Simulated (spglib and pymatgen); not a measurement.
A powder of Li2Sn2Au is tetragonal.

Simulated powder pattern, Cu Kα, λ = 1.54184 Å (kinematic, ideal powder, no thermal factors, no anomalous dispersion; the 18 strongest lines at most, above 1 %, up to 2θ = 90°):

```csv
2θ (°),I/Imax (%)
17.83,5.9
19.94,6.5
23.65,100
38.92,59
39.45,29
45.58,17
46.51,33
55.40,4.8
57.02,10.0
61.83,13
62.59,6.8
70.12,9.4
71.19,20
76.55,7.6
83.56,6.0
87.71,4.8
89.06,5.1
89.73,5.3
```

Q: Index the lines and give the lattice centring and cell parameters.

A: Centring I, a = b = 4.5683 Å, c = 19.9009 Å, α = β = γ = 90.00°. Lines: 17.83° (004), 19.94° (101), 23.65° (103), 38.92° (116), 39.45° (200), 45.58° (109), 46.51° (213), 55.40° (0 0 12), 57.02° (220), 61.83° (219), 62.59° (303), 70.12° (2 0 12), 71.19° (316), 76.55° (323), 83.56° (2 2 12), 87.71° (2 1 15), 89.06° (329), 89.73° (413). The structure behind the pattern has space group I4₁/amd, origin choice 1 (No. 141); the lines alone need not fix it.

Structure: Materials Project mp-31496, relaxed with DFT. Analysis: spglib and pymatgen, 0.01 Å.
